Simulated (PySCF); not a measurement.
Gas-phase reaction: 2 GaH₃.NH₃ = 2 GaH₃ + 6 H + N₂

Computed with PySCF and rigid-rotor harmonic-oscillator thermochemistry at 1 bar. † marks an energy on the PBE0/def2-TZVP geometry and frequencies; other levels use their own. 6-31G* has spherical d functions here. Open shells (unrestricted): H (multiplicity 2); the rest are closed-shell singlets. B3LYP is the form with VWN-RPA correlation. Ga: all electrons, no relativistic terms. Adducts (GaH₃.NH₃) have no counterpoise correction, and HF, PBE, BLYP, B3LYP and PBE0 lack dispersion. GaH₃.NH₃, GaH₃: computed as isolated molecules; such fragments, hydroxides, amides, oligomers or adducts are transient or little studied in the gas. The harmonic model lacks anharmonicity and excited electronic states, which grow with temperature; levels with a mode under 35 cm⁻¹ are left out. Soft modes under 120 cm⁻¹ make the harmonic entropy rough for GaH₃.NH₃.

```tsv
level	ΔE electronic, kJ	ΔH°(298 K), kJ	ΔS°(298 K), J/K	ΔG°(1200 K), kJ
B3LYP/6-31G*	1715	1553	749	612
M06-2X/def2-TZVP†	1721	1560	749	619
PBE/def2-SVP	1692	1537	749	598
PBE/def2-TZVP†	1680	1519	749	579
PBE0/def2-SVP†	1721	1561	749	620
PBE0/def2-TZVP	1705	1544	749	604
r2SCAN/def2-TZVP†	1735	1575	749	634
```
ΔH° is lowest at PBE/def2-TZVP† and highest at r2SCAN/def2-TZVP†. No reference value is set beside these.
